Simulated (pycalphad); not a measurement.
Phase fractions of Sn-17Zr (at.%)

All values are pycalphad results on the COST 507 light-alloy database (1999) (1 atm), not direct measurements. These are 1990s assessments: newer ones move some temperatures and phases. Phase fractions are per mole of atoms.

```csv
T (°C),liquid,SN2ZR,bct (Sn)
1152,1.000,-,-
1077,0.792,0.208,-
1002,0.682,0.318,-
927,0.624,0.376,-
852,0.589,0.411,-
777,0.565,0.435,-
702,0.548,0.452,-
627,0.535,0.465,-
552,0.525,0.475,-
477,0.517,0.483,-
402,0.510,0.490,-
327,0.504,0.496,-
252,0.500,0.500,-
```

Database names, with the compositions (at.%) that they take in these runs: SN2ZR: Sn 67 Zr 33.
